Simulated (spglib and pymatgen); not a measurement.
Simulated powder pattern, Co Kα, λ = 1.79026 Å (kinematic, ideal powder, no thermal factors, no anomalous dispersion; the 14 strongest lines at most, above 1 %, up to 2θ = 90°):

```json
[
 {"2θ (°)": "32.10", "I/Imax (%)": "34"},
 {"2θ (°)": "39.39", "I/Imax (%)": "16"},
 {"2θ (°)": "41.17", "I/Imax (%)": "100"},
 {"2θ (°)": "43.04", "I/Imax (%)": "26"},
 {"2θ (°)": "46.24", "I/Imax (%)": "22"},
 {"2θ (°)": "47.28", "I/Imax (%)": "24"},
 {"2θ (°)": "49.22", "I/Imax (%)": "32"},
 {"2θ (°)": "51.50", "I/Imax (%)": "11"},
 {"2θ (°)": "52.00", "I/Imax (%)": "25"},
 {"2θ (°)": "69.72", "I/Imax (%)": "13"},
 {"2θ (°)": "72.64", "I/Imax (%)": "11"},
 {"2θ (°)": "72.89", "I/Imax (%)": "13"},
 {"2θ (°)": "73.95", "I/Imax (%)": "9.9"},
 {"2θ (°)": "85.01", "I/Imax (%)": "23"}
]
```

Pick the candidate that matches the pattern.
(A) HoMgGa, P-62m (No. 189), a = b = 7.1999 Å, c = 4.4051 Å, α = β = 90.00°, γ = 120.00°
(B) Ho2GaCo2, Immm (No. 71), a = 4.0840 Å, b = 5.3118 Å, c = 8.2418 Å, α = β = γ = 90.00°
(C) Ho2Ga3Cu, P3m1 (No. 156), a = b = 4.3220 Å, c = 7.1595 Å, α = β = 90.00°, γ = 120.00°
(D) Ho(CoGe)2, I4/mmm (No. 139), a = b = 3.9109 Å, c = 10.0261 Å, α = β = γ = 90.00°

B, Ho2GaCo2, Immm (No. 71), a = 4.0840 Å, b = 5.3118 Å, c = 8.2418 Å, α = β = γ = 90.00°

Other candidates: Ho(CoGe)2, DFT-relaxed, Materials Project mp-4415; Ho2Ga3Cu, DFT-relaxed, Materials Project mp-1224004; HoMgGa, DFT-relaxed, Materials Project mp-1205995.

Coordinates from mp-1206810 of the Materials Project (computed, not measured). (spglib and pymatgen; tolerance 0.01 Å.)
